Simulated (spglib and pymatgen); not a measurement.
Simulated powder pattern, Cu Kα, λ = 1.54184 Å (kinematic, ideal powder, no thermal factors, no anomalous dispersion; the 14 strongest lines at most, above 1 %, up to 2θ = 90°):

```tsv
2θ (°)	I/Imax (%)
22.80	6.1
32.17	100
32.47	41
33.85	5.9
39.79	12
45.67	8.2
46.58	30
57.15	18
57.74	36
67.29	9.8
68.00	8.7
77.22	7.6
77.39	6.9
85.79	5.1
```

Q: To which candidate does the pattern belong?
A. BaYFeCuO5, P4mm (No. 99), a = b = 3.8995 Å, c = 7.9452 Å, α = β = γ = 90.00°
B. Ba2YCu3PbO7, Cm (No. 8), a = 28.8084 Å, b = 3.8839 Å, c = 3.9052 Å, α = γ = 90.00°, β = 97.05°
C. Ba2YTlCu2O7, P4/mmm (No. 123), a = b = 3.8782 Å, c = 12.8104 Å, α = β = γ = 90.00°

A: A, BaYFeCuO5, P4mm (No. 99), a = b = 3.8995 Å, c = 7.9452 Å, α = β = γ = 90.00°

Other candidates: Ba2YTlCu2O7, DFT-relaxed, Materials Project mp-654374; Ba2YCu3PbO7, DFT-relaxed, Materials Project mp-1228257.

Structure: Materials Project mp-505589, relaxed with DFT. Analysis: spglib and pymatgen, 0.01 Å.
